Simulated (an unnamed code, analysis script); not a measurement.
**MnPt: E(M) from dE/dM**

Runs at fixed total moment give both an energy and the field that holds the moment. Check by hand that one is the integral of the other for MnPt, and predict a withheld energy.

Main program and level: unnamed code; PBE, PAW set soft_1.

**1. The starting structure**

It takes space group P4/mmm (No. 123, tetragonal). Conventional cell: a = 2.830 Å, b = 2.830 Å, c = 3.660 Å, α = 90.00°, β = 90.00°, γ = 90.00°. Nearest to Mn lie 8 Pt at 2.71 Å and 4 Mn at 2.83 Å. Pt has 8 Mn at 2.71 Å and 4 Pt at 2.83 Å nearest. Farther neighbours are not listed.

**2. One of the runs**

Input file input.yaml:

```yaml
crystal:
  lattice:
    - [2.83, 0.0, 0.0]
    - [0.0, 2.83, 0.0]
    - [0.0, 0.0, 3.66]
  atoms:
    - { symbol: Mn, position: [0.0, 0.0, 0.0], spin: 0.556 }
    - { symbol: Pt, position: [0.5, 0.5, 0.5] }
magnetization:
  spin_polarized: true
  initial_magnetization: 0.556
  spin_locking: { lock_magnetization: hard }
kpoints:
  mp_grid: { grid: [14, 14, 11] }
hamiltonian:
  xc: pbe
  pseudopotentials: { kind: paw, paw: { folder: soft_1 } }
scf:
  occupations: { method: fermi_dirac, width: 0.05 }
  max_iter: 120
  convergence: { dr2_threshold: 1.0e-08 }
  lower_state_search: "off"
basis:
  ecutwfc: 420.0
```

Run with:

```sh
$ dft run input.yaml --threads 1 --pin off --max-ram 2560MiB --backend cpu --events-out ev --progress --plain --runs-dir out
```

Numbers of over 12 decimals in the logs are rounded to 6 here.

Output:

```text
Engine: dft, aarch64-unknown-linux-gnu
Pseudopotentials: kind: paw
Pseudopotential: Mn, paw, valence charge 15, recommended cutoff 420 eV (normal), soft_1/Mn.paw
Pseudopotential: Pt, paw, valence charge 18, recommended cutoff 420 eV (normal), soft_1/Pt.paw
Functional definition: PBE
  parameter kappa = 0.804
  parameter beta = 0.066725
  exchange = pbe_x(kappa = kappa, mu = beta*pi^2/3)
[...]
E_nonlocal   = 658.771882
  E_hartree    = 1320.968020
  E_xc         = -340.502380
  E_vxc        = -409.625829  (∫ρ·V_xc dr)
  E_paw        = -10808.940226  (= ΣΔE_a)
  E_vpaw       = -664.399066  (= ΣTr[D̂ρ^β])
  E_aug_tail   = 0.001287  (compensation charges beyond the density's cutoff)
  E_ewald      = -4646.545741
  E_smearing   = -0.030553  (= −TS)
  E_closure    = 0.000000  (closes the sum)
  Σ components = -16423.338233   (vs F -16423.338233, Δ=0.00e0)
[key lines of the parts left out:]
SCF converged after 17 iterations
Magnetization: 0.5560 μB (16.7780 up, 16.2220 down)
Free energy (F): -16423.338233 eV
Fermi energy:    19.255514 (↑ 19.051860, ↓ 19.459169) eV
```

The job ended after 23 s (1 thread of Arm Neoverse V1, shared host; peak memory 0.43 GiB).

**3. The table**

The runs differ in the fixed total moment M alone. Energies count from a run without spin. The field is B = (E_F↑ − E_F↓)/2μB.

| M (μB a cell) | E (meV a cell) | B (T) |
| --- | --- | --- |
| 0.556 | -95.78 | -3518 |
| 1.111 | -219.06 | -3954 |
| 1.667 | -346.78 | -3996 |
| 2.222 | -473.19 | -3881 |
| 2.778 | -611.66 | -4831 |
| 3.333 | -768.72 | -4699 |
| 3.889 | -892.94 | -2540 |
| 4.444 | ? | 3618 |
| 5 | -578.21 | 16412 |

Wanted: E at M = 4.444 μB.

**4. The relation**

Moving δN electrons from the down to the up channel costs (E_F↑ − E_F↓) δN and raises M by 2 μB δN, so dE/dM = (E_F↑ − E_F↓)/2μB = B, and one tesla is 0.05788 meV per μB. Between neighbours the trapezoid rule gives ΔE ≈ ½ (B₁ + B₂) ΔM × 0.05788:

| from M | to M | ΔE by the rule (meV) | ΔE of the runs (meV) |
| --- | --- | --- | --- |
| 0.556 | 1.111 | -120.02 | -123.28 |
| 1.111 | 1.667 | -127.93 | -127.72 |
| 1.667 | 2.222 | -126.54 | -126.41 |
| 2.222 | 2.778 | -140.20 | -138.46 |
| 2.778 | 3.333 | -153.09 | -157.07 |
| 3.333 | 3.889 | -116.49 | -124.22 |
| 3.889 | 4.444 | 17.31 | ? |
| 4.444 | 5 | 322.32 | ? |

So E(4.444) ≈ -892.94 + ½ × (-2540 + 3618) × 0.555 × 0.05788 = -875.6 meV.

**5. Where the field vanishes**

B changes sign from negative to positive between 3.889 and 4.444 μB, a minimum of E. Linear interpolation puts B = 0 at M = 3.889 + 2540 × 0.555 / 6158 = 4.12 μB.

**6. Outcome**

| Property | Result |
| --- | --- |
| predicted energy | -876 meV |
| computed energy | -889 meV |
| moment at B = 0, by hand and by a free run | 4.12 and 4.17 μB |

**Reading.** The rule predicts -875.6 meV, and the run gave -888.5 meV; the trapezoid rule takes B as linear between the points. A free run settled at 4.17 μB, against 4.12 μB by hand. From M = 0, with E = 0 and B = 0, the rule would give -57 meV at the first row against -95.8, so these runs don't join the state without spin smoothly. Only parallel starts were used; spin–orbit coupling and spin fluctuations are left out. Energies are free energies at a smearing of 0.05 eV, and with partly filled levels differences shift, at times strongly, as the smearing goes to zero. In doubt: the program's search for lower states was switched off, so a lower magnetic state than those reached may exist.

[Logs and program files are shortened in this print: banners, set-up blocks, solver, clock and traceback lines can be left out without a mark of their own.]

[Logs are printed without paths, hosts, clocks, repeated set-up lines and the standing remarks that a program may print on its own settings, such as how far it seeks lower states.]

[Hosts, paths, dates, database ids (printed as entryN), source tags and the programs' standing remarks are cut or masked in the printed files.]
